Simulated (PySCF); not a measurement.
Gas-phase reaction: H2SiNH + 3 NH2 ⇌ SiN + 3 NH3

Method: PySCF energies (xtb for GFN2) plus ideal-gas RRHO corrections (1 bar). † marks an energy on the PBE0/def2-TZVP geometry and frequencies; other levels use their own. Open shells (unrestricted): NH2 (multiplicity 2), SiN (multiplicity 2); the rest are closed-shell singlets. GFN2 has no spin-polarisation term. B3LYP is the form with VWN-RPA correlation. H2SiNH: computed as isolated molecules; such fragments, hydroxides, amides, oligomers or adducts are transient or little studied in the gas.

```tsv
level	ΔH°(298 K), kJ
B3LYP/def2-TZVP†	-343
BLYP/def2-TZVP†	-366
GFN2-xTB	-521
M06-2X/def2-TZVP†	[?]
PBE/def2-TZVP†	-380
PBE0/def2-QZVP†	[?]
PBE0/def2-SVP†	-337
PBE0/def2-TZVP	[?]
LDA/def2-TZVP†	-468
ωB97M-V/def2-TZVP†	-362
ωB97X-V/def2-TZVP†	[?]
```

Question: Some entries are withheld; supply them.

Answer: 
- M06-2X/def2-TZVP†, ΔH°(298 K), kJ: -371
- PBE0/def2-QZVP†, ΔH°(298 K), kJ: -346
- PBE0/def2-TZVP, ΔH°(298 K), kJ: -341
- ωB97X-V/def2-TZVP†, ΔH°(298 K), kJ: -339
